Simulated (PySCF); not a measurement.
Gas-phase reaction: 2 AlH₃ + 3 C₂H₂ (acetylene) = 2 AlCH₃ + C₄H₆ (butadiene)

Method: PySCF energies plus ideal-gas RRHO corrections (1 bar). † marks an energy on the PBE0/def2-TZVP geometry and frequencies; other levels use their own. MP2 and CCSD(T) freeze the core. All species are closed-shell singlets. B3LYP is the form with VWN-RPA correlation. AlH₃, AlCH₃: computed as isolated molecules; such fragments, hydroxides, amides, oligomers or adducts are transient or little studied in the gas. MP2 isn't extrapolated to the basis-set limit. CCSD(T) isn't extrapolated to the basis-set limit.

```json
[
 {"level": "B3LYP/def2-TZVP†", "ΔH°(298 K), kJ": "-471"},
 {"level": "BLYP/def2-TZVP†", "ΔH°(298 K), kJ": "[?]"},
 {"level": "CCSD(T)/def2-SVP†", "ΔH°(298 K), kJ": "-488"},
 {"level": "CCSD(T)/def2-TZVPP†", "ΔH°(298 K), kJ": "-477"},
 {"level": "HF/def2-TZVP†", "ΔH°(298 K), kJ": "[?]"},
 {"level": "MP2/def2-TZVPP†", "ΔH°(298 K), kJ": "-456"},
 {"level": "PBE/def2-SVP", "ΔH°(298 K), kJ": "-565"},
 {"level": "PBE0/def2-SVP†", "ΔH°(298 K), kJ": "[?]"},
 {"level": "PBE0/def2-TZVP", "ΔH°(298 K), kJ": "[?]"},
 {"level": "ωB97M-V/def2-TZVP†", "ΔH°(298 K), kJ": "-497"}
]
```

### Question
What belongs in the gaps?

### Answer

- BLYP/def2-TZVP†, ΔH°(298 K), kJ: -442
- HF/def2-TZVP†, ΔH°(298 K), kJ: -411
- PBE0/def2-SVP†, ΔH°(298 K), kJ: -583
- PBE0/def2-TZVP, ΔH°(298 K), kJ: -552
